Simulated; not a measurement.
# P on Cu(111): change of the work function, part 2 of 4

How does P on the fcc site change the work function of Cu(111) as the layer fills?

Plane-wave DFT, PBE, built-in PAW.

So far, work function, upper face (eV): step 2 (the clean slab) 4.79.

## 3. The covered slab, k-mesh 4×4×1, coverage 0.111 ML

System of this step: Cu36P (P/Cu(111)). The cell holds 37 atoms: 36 Cu and 1 P. Its edges and angles: a = 7.658 Å, b = 7.658 Å, c = 26.224 Å, α = 90.0°, β = 90.0°, γ = 60.0°. Vacuum lies along c.

The clean slab as it ended is repeated in the plane and the adsorbate is set on one face; the cell's size fixes the coverage, and the k-mesh shrinks with it to keep the sampling density about even. Adsorbate and upper layers relax, since the dipole depends on the height.

The input, input.yaml:

```yaml
crystal:
  lattice:
    - [7.6579664403, 1.0e-10, 0.0]
    - [3.8289832201, 6.6319934787, 0.0]
    - [0.0, 0.0, 26.2244920012]
  atoms:
    - { symbol: Cu, position: [0.0, 0.0, 0.3431906326] }
    - { symbol: Cu, position: [0.1111111111, 0.1111111111, 0.4226672712] }
    - { symbol: Cu, position: [0.2222222222, 0.2222222222, 0.5021439097] }
    - { symbol: Cu, position: [0.0, 0.0, 0.5816205483] }
    - { symbol: Cu, position: [0.0, 0.3333333333, 0.3431906326] }
    - { symbol: Cu, position: [0.1111111111, 0.4444444444, 0.4226672712] }
    - { symbol: Cu, position: [0.2222222222, 0.5555555556, 0.5021439097] }
    - { symbol: Cu, position: [0.0, 0.3333333333, 0.5816205483] }
    - { symbol: Cu, position: [0.0, 0.6666666667, 0.3431906326] }
    - { symbol: Cu, position: [0.1111111111, 0.7777777778, 0.4226672712] }
    - { symbol: Cu, position: [0.2222222222, 0.8888888889, 0.5021439097] }
    - { symbol: Cu, position: [0.0, 0.6666666667, 0.5816205483] }
    - { symbol: Cu, position: [0.3333333333, 0.0, 0.3431906326] }
    - { symbol: Cu, position: [0.4444444444, 0.1111111111, 0.4226672712] }
    - { symbol: Cu, position: [0.5555555556, 0.2222222222, 0.5021439097] }
    - { symbol: Cu, position: [0.3333333333, 0.0, 0.5816205483] }
    - { symbol: Cu, position: [0.3333333333, 0.3333333333, 0.3431906326] }
    - { symbol: Cu, position: [0.4444444444, 0.4444444444, 0.4226672712] }
    - { symbol: Cu, position: [0.5555555556, 0.5555555556, 0.5021439097] }
    - { symbol: Cu, position: [0.3333333333, 0.3333333333, 0.5816205483] }
    - { symbol: Cu, position: [0.3333333333, 0.6666666667, 0.3431906326] }
    - { symbol: Cu, position: [0.4444444444, 0.7777777778, 0.4226672712] }
    - { symbol: Cu, position: [0.5555555556, 0.8888888889, 0.5021439097] }
    - { symbol: Cu, position: [0.3333333333, 0.6666666667, 0.5816205483] }
    - { symbol: Cu, position: [0.6666666667, 0.0, 0.3431906326] }
    - { symbol: Cu, position: [0.7777777778, 0.1111111111, 0.4226672712] }
    - { symbol: Cu, position: [0.8888888889, 0.2222222222, 0.5021439097] }
    - { symbol: Cu, position: [0.6666666667, 0.0, 0.5816205483] }
    - { symbol: Cu, position: [0.6666666667, 0.3333333333, 0.3431906326] }
    - { symbol: Cu, position: [0.7777777778, 0.4444444444, 0.4226672712] }
    - { symbol: Cu, position: [0.8888888889, 0.5555555556, 0.5021439097] }
    - { symbol: Cu, position: [0.6666666667, 0.3333333333, 0.5816205483] }
    - { symbol: Cu, position: [0.6666666667, 0.6666666667, 0.3431906326] }
    - { symbol: Cu, position: [0.7777777778, 0.7777777778, 0.4226672712] }
    - { symbol: Cu, position: [0.8888888889, 0.8888888889, 0.5021439097] }
    - { symbol: Cu, position: [0.6666666667, 0.6666666667, 0.5816205483] }
    - { symbol: P, position: [0.1111111111, 0.1111111111, 0.6568093674] }
kpoints:
  mp_grid: { grid: [4, 4, 1] }
hamiltonian:
  xc: pbe
scf:
  occupations: { method: fermi_dirac, width: 0.1 }
  convergence: { dr2_threshold: 1.0e-08 }
efield:
  axis: 3
  dipole_correction: true
  ramp_position: 0.97
  ramp_width: 0.06
relax:
  f_tol: 0.02
  max_steps: 60
  constraints:
    - { sites: [0, 1, 4, 5, 8, 9, 12, 13, 16, 17, 20, 21, 24, 25, 28, 29, 32, 33] }
output:
  write_potential: true
  write_density: true
  volumetric_format: npy
```

Launch:

```console
$ dft run input.yaml --threads 4 --pin off --max-ram 16384MiB --backend cpu --events-out ev --progress --plain --runs-dir out
```

Numbers of over 12 decimals in the logs are rounded to 6 here.

What it wrote:

```text
[...]
Crystal: 37 atoms, lattice volume = 1331.879 Å³
Basis set: ecut = 420 eV, 26037 PW (Γ), exchange–correlation on 108×108×360 points (8 copies of the dense FFT grid, shifted against one another)
Bands: 414, of which v1, the nominal top of the filled ones, is band 345 counted from 1 (344 counted from 0)
Symmetry: 6 space group operations
[...]
k-points: 4 of 16 (time reversal used)
[...]
SCF iter   1: F=—  HF=-239253.403269 eV  |F-HF|=—  |Δ(HF+E_count)|=         —  Δρ=2.19e-3  dr2=1.27e-1  ethr=1.77e-3  p=-0.093 e·Å  D=-1.27e-2 V/Å  ΔV_dip=0.33 eV  dr2_dipole=9.64e-5  V_vac-E_F(+/−)=5.06/4.73 eV  ⟨swp⟩=7.0  Hψ=6862  notcnv=0  defer=178
[...]
SCF iter  13: F=-239253.430202 eV  HF=-239253.430202 eV  |F-HF|=3.31e-8  |Δ(HF+E_count)|=   1.12e-7  Δρ=3.09e-7  dr2=1.41e-9  ethr=1.45e-12  p=-0.108 e·Å  D=-1.47e-2 V/Å  ΔV_dip=0.39 eV  dr2_dipole=2.97e-11  V_vac-E_F(+/−)=5.18/4.80 eV  ⟨swp⟩=8.8  Hψ=10301  notcnv=0
SCF 1 converged in 13 iterations: F = -239253.430202 eV  dr2 = 1.41e-9
[...]
relax step   1: F+E_penalty+E_count = -239253.43020229 eV  Δ(F+E_penalty+E_count) = +0.000e0 eV  max|allowed force component| = 2.524e0 eV/Å  Δτ_max = 0.0000 Å  (13 SCF iters, accepted)
[...]
iter 1 solved again at ethr=9.20e-6 eV; its pass at ethr=3.10e-3 eV (dr2=6.34e-2 eV) is discarded
[...]
SCF iter  13: F=-239253.807488 eV  HF=-239253.807487 eV  |F-HF|=8.92e-8  |Δ(HF+E_count)|=   1.00e-7  Δρ=4.64e-7  dr2=1.91e-9  ethr=1.45e-12  p=-0.095 e·Å  D=-1.29e-2 V/Å  ΔV_dip=0.34 eV  dr2_dipole=1.57e-10  V_vac-E_F(+/−)=5.14/4.80 eV  ⟨swp⟩=8.8  Hψ=10339  notcnv=0
SCF 2 converged in 13 iterations: F = -239253.807488 eV  dr2 = 1.91e-9
relax step   2: F+E_penalty+E_count = -239253.80748751 eV  Δ(F+E_penalty+E_count) = -3.773e-1 eV  max|allowed force component| = 1.372e0 eV/Å  Δτ_max = 0.1859 Å  (13 SCF iters, accepted)
SCF iter   1: F=—  HF=-239253.946666 eV  |F-HF|=—  |Δ(HF+E_count)|=         —  Δρ=2.60e-3  dr2=6.67e-2  ethr=7.90e-5  p=-0.095 e·Å  D=-1.29e-2 V/Å  ΔV_dip=0.34 eV  dr2_dipole=2.39e-4  V_vac-E_F(+/−)=5.13/4.79 eV  ⟨swp⟩=6.2  Hψ=5716  notcnv=0  defer=192
[...]
SCF iter  13: F=-239253.927459 eV  HF=-239253.927459 eV  |F-HF|=7.22e-8  |Δ(HF+E_count)|=   1.24e-7  Δρ=5.05e-7  dr2=2.24e-9  ethr=1.45e-12  p=-0.081 e·Å  D=-1.10e-2 V/Å  ΔV_dip=0.29 eV  dr2_dipole=8.37e-11  V_vac-E_F(+/−)=5.09/4.80 eV  ⟨swp⟩=8.5  Hψ=10547  notcnv=0
SCF 3 converged in 13 iterations: F = -239253.927459 eV  dr2 = 2.24e-9
relax step   3: F+E_penalty+E_count = -239253.92745921 eV  Δ(F+E_penalty+E_count) = -1.200e-1 eV  max|allowed force component| = 3.905e-1 eV/Å  Δτ_max = 0.1768 Å  (13 SCF iters, accepted)
SCF iter   1: F=—  HF=-239253.940048 eV  |F-HF|=—  |Δ(HF+E_count)|=         —  Δρ=8.46e-4  dr2=4.93e-3  ethr=4.21e-6  p=-0.081 e·Å  D=-1.10e-2 V/Å  ΔV_dip=0.29 eV  dr2_dipole=1.34e-4  V_vac-E_F(+/−)=5.09/4.80 eV  ⟨swp⟩=4.8  Hψ=4397  notcnv=0  defer=192
[...]
SCF iter  10: F=-239253.937845 eV  HF=-239253.937845 eV  |F-HF|=1.08e-7  |Δ(HF+E_count)|=   3.95e-8  Δρ=7.24e-7  dr2=5.14e-9  ethr=1.45e-12  p=-0.085 e·Å  D=-1.16e-2 V/Å  ΔV_dip=0.30 eV  dr2_dipole=1.44e-11  V_vac-E_F(+/−)=5.10/4.80 eV  ⟨swp⟩=9.5  Hψ=11294  notcnv=0
SCF 4 converged in 10 iterations: F = -239253.937845 eV  dr2 = 5.14e-9
relax step   4: F+E_penalty+E_count = -239253.93784550 eV  Δ(F+E_penalty+E_count) = -1.039e-2 eV  max|allowed force component| = 1.434e-2 eV/Å  Δτ_max = 0.0250 Å  (10 SCF iters, accepted)
NSCF: frozen V_eff on 4 k-points
[...]
SCF converged after 10 iterations
Free energy (F): -239253.937845 eV
[...]
Internal energy: -239253.480417 eV  (E = F + TS)
E sigma→0 (E₀):  -239253.709131 eV
Entropy (-TS):   -0.457429 eV (-12.363 meV/atom)
Fermi energy:    2.182079 eV
Dipole field:    D = -0.011576 V/Å  (p = -0.085206 e·Å, saw-weighted, corrected)
Work function:   Φ+ = 5.1036 eV   Φ− = 4.8000 eV
[...]
--- Forces (eV/Å), atoms counted from 1 ---
  atom   1  Cu     0.03726794     0.02151665    -0.01058162
  atom   2  Cu     0.00000000    -0.00000000    -0.04313211
  atom   3  Cu    -0.01160135    -0.00669804     0.01001705
  atom   4  Cu    -0.01221013    -0.00704952     0.01434489
  atom   5  Cu     0.00000000    -0.04303330    -0.01058162
  atom   6  Cu     0.03852304     0.01555617     0.01266338
  atom   7  Cu     0.00305824    -0.00176567     0.00413746
  atom   8  Cu    -0.00000000     0.01409904     0.01434489
  atom   9  Cu    -0.01663339     0.00960329     0.00638872
  atom  10  Cu     0.00578948    -0.04114002     0.01266338
  atom  11  Cu    -0.00000000     0.01339609     0.01001705
  atom  12  Cu     0.00506710    -0.00292549    -0.01217677
  atom  13  Cu    -0.03726794     0.02151665    -0.01058162
  atom  14  Cu     0.03273356     0.02558385     0.01266338
  atom  15  Cu    -0.00000000     0.00353135     0.00413746
  atom  16  Cu     0.01221013    -0.00704952     0.01434489
  atom  17  Cu    -0.00326462    -0.00188483     0.00699960
  atom  18  Cu     0.00000000    -0.00000000     0.02041202
  atom  19  Cu    -0.00305824    -0.00176567     0.00413746
  atom  20  Cu    -0.00930955    -0.00537487    -0.00152966
  atom  21  Cu    -0.00000000     0.00376966     0.00699960
  atom  22  Cu    -0.00578948    -0.04114002     0.01266338
  atom  23  Cu    -0.00977245     0.00564213    -0.01325085
  atom  24  Cu    -0.00000000     0.01074975    -0.00152966
  atom  25  Cu     0.00000000    -0.01920659     0.00638872
  atom  26  Cu    -0.03273356     0.02558385     0.01266338
  atom  27  Cu     0.01160135    -0.00669804     0.01001705
  atom  28  Cu    -0.00000000     0.00585099    -0.01217677
  atom  29  Cu     0.00326462    -0.00188483     0.00699960
  atom  30  Cu    -0.03852304     0.01555617     0.01266338
  atom  31  Cu     0.00000000    -0.01128425    -0.01325085
  atom  32  Cu     0.00930955    -0.00537487    -0.00152966
  atom  33  Cu     0.01663339     0.00960329     0.00638872
  atom  34  Cu     0.00000000    -0.00000000    -0.06214802
  atom  35  Cu     0.00977245     0.00564213    -0.01325085
  atom  36  Cu    -0.00506710    -0.00292549    -0.01217677
  atom  37  P      0.00000000     0.00000000    -0.00415211
  max |Σ_I F_I| component: 6.53e-6 eV/Å
--- Band table (eV) ---
  k-point 0: bands = [... 341 lower, 1.2466, 1.2466, 1.5409, 1.7796, 1.7796, 1.8088, 2.0510, 2.7025, ... 65 higher]
  k-point 1: bands = [... 341 lower, 1.3903, 1.4654, 1.5215, 1.9386, 2.1589, 2.4893, 2.5850, 2.8339, ... 65 higher]
  k-point 2: bands = [... 341 lower, 2.0308, 2.0459, 2.1316, 2.2402, 2.4104, 2.4605, 2.6110, 2.7815, ... 65 higher]
  k-point 3: bands = [... 341 lower, 2.0005, 2.0265, 2.1818, 2.2717, 2.5798, 2.6160, 2.6653, 2.6907, ... 65 higher]
--- Relaxed structure (4 steps of the walk, 4 accepted, 0 SCFs on fresh bases) ---
  F+E_penalty+E_count = -239253.93784550 eV   max|allowed force component| = 1.434e-2 eV/Å
  atoms:
    - { symbol: Cu, position: [1.1111113280699718e-11, 1.111111328069972e-11, 0.343191] }
    - { symbol: Cu, position: [0.111111, 0.111111, 0.4226672712] }
    - { symbol: Cu, position: [0.221958, 0.221958, 0.501982] }
    - { symbol: Cu, position: [-0.00466317, -0.00466317, 0.582496] }
    - { symbol: Cu, position: [1.1111139786024182e-11, 0.333333, 0.343191] }
    - { symbol: Cu, position: [0.111111, 0.444444, 0.4226672712] }
    - { symbol: Cu, position: [0.222131, 0.555601, 0.502464] }
    - { symbol: Cu, position: [-0.00466317, 0.342660, 0.582496] }
    - { symbol: Cu, position: [-2.2222224060897133e-11, 0.666667, 0.343191] }
    - { symbol: Cu, position: [0.111111, 0.777778, 0.4226672712] }
    - { symbol: Cu, position: [0.221958, 0.889417, 0.501982] }
    - { symbol: Cu, position: [-0.000951095, 0.667142, 0.580713] }
    - { symbol: Cu, position: [0.333333, 1.1111113280699718e-11, 0.343191] }
    - { symbol: Cu, position: [0.444444, 0.111111, 0.4226672712] }
    - { symbol: Cu, position: [0.555601, 0.222131, 0.502464] }
    - { symbol: Cu, position: [0.342660, -0.00466317, 0.582496] }
    - { symbol: Cu, position: [0.333333, 0.333333, 0.343191] }
    - { symbol: Cu, position: [0.444444, 0.444444, 0.4226672712] }
    - { symbol: Cu, position: [0.555601, 0.555601, 0.502464] }
    - { symbol: Cu, position: [0.333682, 0.333682, 0.582175] }
    - { symbol: Cu, position: [0.333333, 0.666667, 0.343191] }
    - { symbol: Cu, position: [0.444444, 0.777778, 0.4226672712] }
    - { symbol: Cu, position: [0.555108, 0.889113, 0.501799] }
    - { symbol: Cu, position: [0.333682, 0.665970, 0.582175] }
    - { symbol: Cu, position: [0.666667, -2.2222204306928896e-11, 0.343191] }
    - { symbol: Cu, position: [0.777778, 0.111111, 0.4226672712] }
    - { symbol: Cu, position: [0.889417, 0.221958, 0.501982] }
    - { symbol: Cu, position: [0.667142, -0.000951095, 0.580713] }
    - { symbol: Cu, position: [0.666667, 0.333333, 0.343191] }
    - { symbol: Cu, position: [0.777778, 0.444444, 0.4226672712] }
    - { symbol: Cu, position: [0.889113, 0.555108, 0.501799] }
    - { symbol: Cu, position: [0.665970, 0.333682, 0.582175] }
    - { symbol: Cu, position: [0.666667, 0.666667, 0.343191] }
    - { symbol: Cu, position: [0.777778, 0.777778, 0.4226672712] }
    - { symbol: Cu, position: [0.889113, 0.889113, 0.501799] }
    - { symbol: Cu, position: [0.667142, 0.667142, 0.580713] }
    - { symbol: P, position: [0.111111, 0.111111, 0.643930] }
```

Elapsed: 12 min, on 4 threads of Arm Neoverse V1, shared host; peak memory 9.6 GiB; 34 min of CPU time.

Step by step:

```tsv
step	energy less that of the first step (eV)	largest force component (eV/Å)
1	0.0000	2.5236
2	-0.3773	1.3723
3	-0.4973	0.3905
4	-0.5076	0.0143
```

The run keeps the 6 symmetry operations that it works with, so distortions that break them were not tested.

The atoms that moved most (Å):

```tsv
atom	dx	dy	dz	length
P37	0.000	0.000	-0.338	0.338
Cu4	-0.054	-0.031	0.023	0.066
Cu8	0.000	0.062	0.023	0.066
Cu16	0.054	-0.031	0.023	0.066
Cu12	-0.005	0.003	-0.024	0.025
Cu28	0.000	-0.006	-0.024	0.025
Cu36	0.005	0.003	-0.024	0.025
Cu32	-0.004	0.002	0.015	0.015
```

The relaxed structure:

```
Cu P
1.0
     7.65797    0.00000    0.00000
     3.82898    6.63199    0.00000
     0.00000    0.00000   26.22449
Cu P
36 1
Direct
  0.00000 0.00000 0.34319
  0.11111 0.11111 0.42267
  0.22196 0.22196 0.50198
  0.99534 0.99534 0.58250
  0.00000 0.33333 0.34319
  0.11111 0.44444 0.42267
  0.22213 0.55560 0.50246
  0.99534 0.34266 0.58250
  0.00000 0.66667 0.34319
  0.11111 0.77778 0.42267
  0.22196 0.88942 0.50198
  0.99905 0.66714 0.58071
  0.33333 0.00000 0.34319
  0.44444 0.11111 0.42267
  0.55560 0.22213 0.50246
  0.34266 0.99534 0.58250
  0.33333 0.33333 0.34319
  0.44444 0.44444 0.42267
  0.55560 0.55560 0.50246
  0.33368 0.33368 0.58217
  0.33333 0.66667 0.34319
  0.44444 0.77778 0.42267
  0.55511 0.88911 0.50180
  0.33368 0.66597 0.58217
  0.66667 0.00000 0.34319
  0.77778 0.11111 0.42267
  0.88942 0.22196 0.50198
  0.66714 0.99905 0.58071
  0.66667 0.33333 0.34319
  0.77778 0.44444 0.42267
  0.88911 0.55511 0.50180
  0.66597 0.33368 0.58217
  0.66667 0.66667 0.34319
  0.77778 0.77778 0.42267
  0.88911 0.88911 0.50180
  0.66714 0.66714 0.58071
  0.11111 0.11111 0.64393
```

This step gave:

```
energy at zero smearing        : -239253.7091 eV
work function, upper face      : 5.104 eV
work function, lower face      : 4.800 eV
dipole along the normal        : -0.08521 e·Å
step between the vacuum levels : 0.3036 eV
```

Running mean over 2.084 Å of the planar mean; the ramp of the sawtooth is left out. Electron's electrostatic potential energy less the Fermi level against z:

```tsv
z (Å)	electron's electrostatic potential energy less the Fermi level (eV)
4	4.80
5	4.80
6	4.75
7	4.12
8	-2.73
9	-8.53
10	-8.78
11	-8.84
12	-8.82
13	-8.81
14	-8.74
15	-8.76
16	-6.23
17	1.97
18	4.17
19	5.03
20	5.10
21	5.10
22	5.10
23	5.10
```

The relaxation took 4 steps and lowered the energy by 0.51 eV; the largest force on the free atoms ends at 0.014 eV/Å.

The covered face has 5.10 eV, +0.32 eV against the clean one; the bare back face has moved by +0.01 eV, a measure of how thin the slab is.

[end of part 2 of 4]

[Logs are printed without paths, hosts, clocks, repeated set-up lines and the standing remarks that a program may print on its own settings, such as how far it seeks lower states.]

[Hosts, paths, dates, database ids (printed as entryN), source tags and the programs' standing remarks are cut or masked in the printed files.]

[Maps of the electrostatic potential energy from the program leave out the sawtooth potential of an applied field or a dipole correction, so their vacuum need not be flat; planar profiles and work functions include it.]
